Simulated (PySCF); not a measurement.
Gas-phase reaction: GeH2Cl2 + 2 CH3 → CH3GeH3 + CH2Cl2

Energies from PySCF, thermal terms from the rigid-rotor harmonic-oscillator model, ideal gas at 1 bar. † marks an energy on the PBE0/def2-TZVP geometry and frequencies. MP2 and CCSD(T) freeze the core. Open shells (unrestricted): CH3 (multiplicity 2); the rest are closed-shell singlets. B3LYP is the form with VWN-RPA correlation. Ge: all electrons, no relativistic terms. MP2 isn't extrapolated to the basis-set limit. CCSD(T) isn't extrapolated to the basis-set limit.

```
level               ΔH°(298 K), kJ
------------------  --------------
B3LYP/def2-TZVP†                 ?
BLYP/def2-TZVP†               -115
CCSD(T)/def2-SVP†                ?
HF/def2-TZVP†                   25
M06-2X/def2-TZVP†                ?
MP2/def2-TZVPP†               -141
PBE/def2-TZVP†                -146
PBE0/def2-QZVP†               -129
LDA/def2-TZVP†                -232
ωB97X-V/def2-TZVP†               ?
```

Task: Some entries are withheld; supply them.

Result: 
- B3LYP/def2-TZVP†, ΔH°(298 K), kJ: -112
- CCSD(T)/def2-SVP†, ΔH°(298 K), kJ: -119
- M06-2X/def2-TZVP†, ΔH°(298 K), kJ: -122
- ωB97X-V/def2-TZVP†, ΔH°(298 K), kJ: -143
